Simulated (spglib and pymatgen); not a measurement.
## Rb$_{2}$(NbBr$_{3}$)$_{3}$ structure problem

Data:

```xyz
28
Lattice="5.5198 -8.8867 0.0000 5.5198 8.8867 0.0000 -4.5550 0.0000 9.2812" Properties=species:S:1:pos:R:3 pbc="T T T"
Rb     1.2747     6.0536     6.2723
Rb     5.2100    -6.0536     3.0090
Rb     5.2100     6.0536     3.0090
Rb     1.2747    -6.0536     6.2723
Nb     2.7428     0.0000     8.1396
Nb     3.7419     0.0000     1.1416
Nb     0.1654     1.4859     8.0264
Nb     6.3193    -1.4859     1.2548
Nb     6.3193     1.4859     1.2548
Nb     0.1654    -1.4859     8.0264
Br     5.5198     3.6524     0.0000
Br     5.5198    -3.6524     0.0000
Br     4.5932    -5.3800     6.3149
Br     1.8915     5.3800     2.9663
Br     1.8915    -5.3800     2.9663
Br     4.5932     5.3800     6.3149
Br    -2.1878     1.8396     9.1457
Br     8.6725    -1.8396     0.1355
Br     8.6725     1.8396     0.1355
Br    -2.1878    -1.8396     9.1457
Br     5.1146     0.0000     6.6314
Br     1.3701     0.0000     2.6498
Br     7.5051     0.0000     3.0721
Br    -1.0204     0.0000     6.2091
Br     2.1499     1.8236     6.3604
Br     4.3348    -1.8236     2.9208
Br     4.3348     1.8236     2.9208
Br     2.1499    -1.8236     6.3604
```

Reduce this cell to its standard setting and name the space group.

Monoclinic, point group 2/m, Pearson symbol mS56; the primitive cell holds 28 atoms. Sites, in one of the equivalent choices of origin:

Space group C2/m (No. 12); a = 11.0397 Å, b = 17.7734 Å, c = 10.3387 Å, α = γ = 90.00°, β = 116.14°

| atom | site | symmetry | x | y | z |
|---|---|---|---|---|---|
| Rb | 8j | 1 | 0.1057 | 0.1594 | 0.3242 |
| Nb | 4i | m | 0.3897 | 0.0000 | 0.1230 |
| Nb | 8j | 1 | 0.1282 | 0.4164 | 0.1352 |
| Br | 4g | 2 | 0.0000 | 0.2945 | 0.0000 |
| Br | 8j | 1 | 0.3032 | 0.3027 | 0.3196 |
| Br | 8j | 1 | 0.2916 | 0.3965 | 0.0146 |
| Br | 4i | m | 0.2419 | 0.0000 | 0.2855 |
| Br | 4i | m | 0.1836 | 0.0000 | 0.6690 |
| Br | 8j | 1 | 0.0225 | 0.3974 | 0.3147 |

Coordinates from mp-1209652 of the Materials Project (computed, not measured). Analysis: spglib and pymatgen, 0.01 Å.
